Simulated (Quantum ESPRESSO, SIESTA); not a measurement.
A Quantum ESPRESSO input for a self-consistent single point of Ca2H3Br (P1, 6 atoms in the cell) (DFT, PBEsol, plane waves, GBRV 1.5 ultrasoft (PBESOL) pseudopotentials):

```fortran
&control
    calculation = 'scf'
    prefix = 'scf'
    outdir = './out'
    pseudo_dir = './'
    tprnfor = .true.
    tstress = .true.
/
&system
    ibrav = 0
    nat = 6
    ntyp = 3
    ecutwfc = 40
    ecutrho = 200
    occupations = 'smearing'
    smearing = 'fermi-dirac'
    degauss = 0.000734986
/
&electrons
    conv_thr = 1.0e-11
/
ATOMIC_SPECIES
Ca    40.0780  ca_pbesol_v1.uspp.F.UPF
H      1.0080  h_pbesol_v1.4.uspp.F.UPF
Br    79.9040  br_pbesol_v1.4.uspp.F.UPF
CELL_PARAMETERS angstrom
   3.824881000     0.000000000     0.000000000
  -1.912441000     3.312444000     0.000000000
   0.000000000     0.000000000     6.716459000
ATOMIC_POSITIONS crystal
Ca    0.676564000    0.338459000    0.184706000
Ca    0.339802000    0.670800000    0.814868000
H     0.654299000    0.325892000    0.851078000
H     0.327674000    0.666166000    0.150003000
H    -0.000276000   -0.000939000   -0.002280000
Br    0.001936000   -0.000378000    0.501625000
K_POINTS automatic
6 6 3  0 0 0
```

### Question
Write the same calculation as an input for SIESTA.

### Answer
One input that does it (others would too):

```
# files in the folder: Ca.psml H.psml Br.psml (PseudoDojo PBEsol standard)
SystemName  Ca2H3Br
SystemLabel ca2h3br

NumberOfAtoms                6
NumberOfSpecies              3
%block ChemicalSpeciesLabel
  1 20 Ca
  2 1 H
  3 35 Br
%endblock ChemicalSpeciesLabel
LatticeConstant              1.0 Bohr
%block LatticeVectors
     7.227977549    0.000000000    0.000000000
    -3.613989720    6.259611963    0.000000000
     0.000000000    0.000000000   12.692268037
%endblock LatticeVectors
AtomicCoordinatesFormat      Bohr
%block AtomicCoordinatesAndAtomicSpecies
     3.667002056    2.118622005    2.344338060  1
     0.031816923    4.198947705   10.342523071  1
     3.551488145    2.039957462   10.802110097  2
    -0.039096760    4.169940663    1.903878282  2
     0.001398615   -0.005877776   -0.028938371  2
     0.015359453   -0.002366133    6.366758954  3
%endblock AtomicCoordinatesAndAtomicSpecies

XC.functional                GGA
XC.authors                   PBEsol
PAO.BasisSize                TZP
PAO.EnergyShift              0.01 Ry
MeshCutoff                   350 Ry
%block kgrid.MonkhorstPack
    6   0   0  0.0
    0   6   0  0.0
    0   0   3  0.0
%endblock kgrid.MonkhorstPack
OccupationFunction           FD
ElectronicTemperature        116.05 K

MaxSCFIterations             150
SCF.Mixer.Method             Pulay
SCF.Mixer.Weight             0.2
SCF.Mixer.History            6
SCF.DM.Tolerance             1.0E-05
Diag.ParallelOverK           true
WriteForces                  true
Charge.Mulliken              end
```

Basis settings and potentials, where a program has them, do not carry over. This input uses DFT, GGA PBEsol, numerical atomic orbitals TZP, PseudoDojo PBEsol standard norm-conserving potentials (rewritten from UPF to PSML).

The starting cell comes from a database of computed structures (which also holds hypothetical and non-ambient phases and stackings), without a prior relaxation at this level. Its atoms were displaced at random from the sites of space group no. 164. For this run, on top of that: lattice scaled by 0.98.
